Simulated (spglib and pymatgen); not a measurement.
This cell was written in a non-standard basis with a shifted origin.

```yaml
crystal:
  lattice:
    - [0.26509, -0.42256, -4.12940]
    - [-3.18544, 4.89459, -0.70535]
    - [4.32327, -1.26616, -3.78256]
  atoms:
    - { symbol: Ag, position: [0.98048, 0.70096, 0.64994] }
    - { symbol: Ag, position: [0.98048, 0.20096, 0.64994] }
    - { symbol: Ag, position: [0.98048, 0.70096, 0.14994] }
    - { symbol: Cd, position: [0.98048, 0.20096, 0.14994] }
```

**Question.** What is the symmetry of this crystal? Give space group, standard cell and sites.

**Answer.** Cubic, point group m-3m, Pearson symbol cP4, Cu3Au type structure; the primitive cell holds 4 atoms. Sites, in one of the equivalent choices of origin:

Space group Pm-3m (No. 221); a = 4.1594 Å, b = 4.1594 Å, c = 4.1594 Å, α = 90.00°, β = 90.00°, γ = 90.00°

| atom | site | symmetry | x | y | z |
|---|---|---|---|---|---|
| Cd | 1a | m-3m | 0.0000 | 0.0000 | 0.0000 |
| Ag | 3c | 4/mm.m | 0.0000 | 0.5000 | 0.5000 |

Structure: Materials Project mp-1183627, relaxed with DFT. By spglib and pymatgen, symprec 0.01 Å.
